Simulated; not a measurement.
Input and output of a self-consistent single point for TiO₂ (I4_1/amd, 6 atoms in the cell) (unnamed code).

Method: PBE0, PAW files made with PBE (plane waves; the unnamed code).

```yaml
crystal:
  lattice:
    - [-1.85439, 1.85439, 4.71376]
    - [1.85439, -1.85439, 4.71376]
    - [1.85439, 1.85439, -4.71376]
  atoms:
    - { symbol: Ti, position: [0.00000, 0.00000, 0.00000] }
    - { symbol: Ti, position: [0.75000, 0.25000, 0.50000] }
    - { symbol: O, position: [0.95715, 0.45715, 0.50000] }
    - { symbol: O, position: [0.20715, 0.20715, 0.00000] }
    - { symbol: O, position: [0.79285, 0.79285, 0.00000] }
    - { symbol: O, position: [0.54285, 0.04285, 0.50000] }
```

Reference input (self-consistent single point, DFT, HSE06, plane waves, PAW files made with PBE): basis.ecutwfc = 30.9 Ry; kpoints.mp_grid.grid = 5 5 5; kpoints.mp_grid.shift = 0.5 0.5 0.5; hamiltonian.xc = hse06; hamiltonian.pseudopotentials = {kind: paw} (the program's default PAW files); scf.occupations.method = fixed. This run's input differs from it in these lines:

Input for the unnamed code:
```diff
@@ -18,3 +18,3 @@
 hamiltonian:
-  xc: hse06
+  xc: pbe0
   pseudopotentials: { paw: { folder: ./paw }, kind: paw }
```

Output (repeated stretches shortened):

```
   [... inner SCF lines left out ...]
SCF 1 stopped early in 6 iterations: F = -7277.248706 eV  dr2 = 1.39e-4
Functional: x = 0.75 pbe(κ = 0.804, μ = 0.2195149727645171) + 0.25 exact, c = pbe(β = 0.06672455060314922)
Exchange kernel: α = 0.2500, full range, Wigner–Seitz truncation, v(0) = 13787.4033 eV·Å³, q-mesh 5×5×5, nearest image of the exchange supercell L = 18.54 Å, …
SCF 2 stopped early in 7 iterations: F = -7276.745399 eV  dr2 = 1.68e-5
hybrid outer 1: dexx = +6.729e-2 eV, tail = 1.85e-4 eV
   [... lines left out ...]
hybrid outer 2: dexx = +4.722e-6 eV, tail = 8.37e-8 eV, Δε = 3.87e-3 eV (about 9.04e-5 eV left of the loop's levels), ΔF = 5.12e-3 eV/Å (tail 9.65e-4)
Exchange kernel: α = 0.2500, full range, Wigner–Seitz truncation, v(0) = 13787.4033 eV·Å³, q-mesh 5×5×5, nearest image of the exchange supercell L = 18.54 Å, …
SCF 4 converged in 2 iterations: F = -7276.744849 eV  dr2 = 1.17e-9
hybrid outer 3: dexx = +5.127e-9 eV, tail = 2.42e-9 eV, Δε = 2.11e-4 eV (about 4.08e-5 eV left of the loop's levels), ΔF = 8.64e-6 eV/Å (tail 9.41e-5)
hybrid SCF converged: 3 outer / 16 inner (+6 warm-up), last move |dexx| = 5.13e-9 eV, tail = 2.42e-9 eV
Stability not checked (fock_operator)
Free energy (F): -7276.744849 eV
Frozen-core exchange: fock
Internal energy: -7276.744849 eV  (E = F + TS)
E sigma→0 (E₀):  -7276.744849 eV
Fermi energy:    6.434376 eV
--- Forces (eV/Å), atoms counted from 1 ---
  atom   1  Ti    -0.00000000    -0.00000000    -0.00000000
  atom   2  Ti    -0.00000000    -0.00000000     0.00000000
  atom   3  O     -0.00000000     0.00000000     0.16050721
  atom   4  O      0.00000000     0.00000000     0.16050721
  atom   5  O     -0.00000000     0.00000000    -0.16050721
  atom   6  O     -0.00000000    -0.00000000    -0.16050721
--- Stress (GPa, compression-positive) ---
       11.079254      -0.000000       0.000000
       -0.000000      11.079254      -0.000000
        0.000000      -0.000000      10.679704
  P = ⅓ Tr σ = 10.9461 GPa (109.461 kbar)
  The stress holds the Pulay correction. Without it, at fixed plane waves, as pw.x and ABINIT print it: P = 10.6598 GPa
```

The run converged, with 22 iterations in all over 4 SCF loops. Against the reference run the pressure moves little (11.03 to 10.95 GPa), the largest force moves little (0.159 to 0.161 eV/Å) and the gap on the mesh goes from 3.908 to 4.646 eV.

The starting cell comes from a database of computed structures (which also holds hypothetical and non-ambient phases and stackings), without a prior relaxation at this level. Its lattice was rescaled by a random factor within 2.5 % of one. With a pressure of about 11 GPa the cell is away from its equilibrium volume at this level. The unnamed code's pressure includes its estimate of the finite-basis (Pulay) stress. The shifted mesh does not hold Γ, so a gap read on it misses any band edge there.

Cost on one core of a shared machine: roughly 40 s.
